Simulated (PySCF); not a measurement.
Gas-phase reaction: 2 (CH3)3Si + C2H2 (acetylene) = 2 (CH3)2Si + C4H8 (isobutene)

Energies from PySCF, thermal terms from the rigid-rotor harmonic-oscillator model, ideal gas at 1 bar. † marks an energy on the PBE0/def2-TZVP geometry and frequencies; other levels use their own. MP2 freezes the core. 6-31G* has spherical d functions here. Open shells (unrestricted): (CH3)3Si (multiplicity 2); the rest are closed-shell singlets. (CH3)3Si, (CH3)2Si: computed as isolated molecules; such fragments, hydroxides, amides, oligomers or adducts are transient or little studied in the gas. MP2 isn't extrapolated to the basis-set limit.

MP2/def2-TZVPP† gives ΔH°(298 K) = 21 kJ.

Problem. What do MP2/def2-SVP†, HF/6-31G*, LDA/def2-TZVP† give?

Solution. MP2/def2-SVP†: 0 kJ; HF/6-31G*: 25 kJ; LDA/def2-TZVP†: -41 kJ. For scale, ΔH°(298 K) is 21 kJ at this level, -32 kJ at ωB97M-V/def2-TZVP†, and runs from -199 to 61 kJ over the 19 levels computed.
